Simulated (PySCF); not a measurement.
Gas-phase reaction: 3 Si₂H₆ + C₃H₃ (propargyl) + 3 CH₃ → 6 CH₃SiH₂

Energies from PySCF, thermal terms from the rigid-rotor harmonic-oscillator model, ideal gas at 1 bar. † marks an energy on the PBE0/def2-TZVP geometry and frequencies. Open shells (unrestricted): C₃H₃ (propargyl) (multiplicity 2), CH₃ (multiplicity 2), CH₃SiH₂ (multiplicity 2); the rest are closed-shell singlets. B3LYP is the form with VWN-RPA correlation. CH₃SiH₂: computed as isolated molecules; such fragments, hydroxides, amides, oligomers or adducts are transient or little studied in the gas. Warning, spin contamination: C₃H₃ (propargyl) (HF/def2-TZVP†).

PBE0/def2-SVP† gives ΔH°(298 K) = -218 kJ.

Question: What do PBE0/def2-QZVP†, B3LYP/def2-TZVP†, HF/def2-TZVP† give?

Answer: PBE0/def2-QZVP†: -207 kJ; B3LYP/def2-TZVP†: -135 kJ; HF/def2-TZVP†: -95 kJ. For scale, ΔH°(298 K) is -218 kJ at this level, -158 kJ at ωB97M-V/def2-TZVP†, and runs from -278 to -95 kJ over the 19 levels computed.
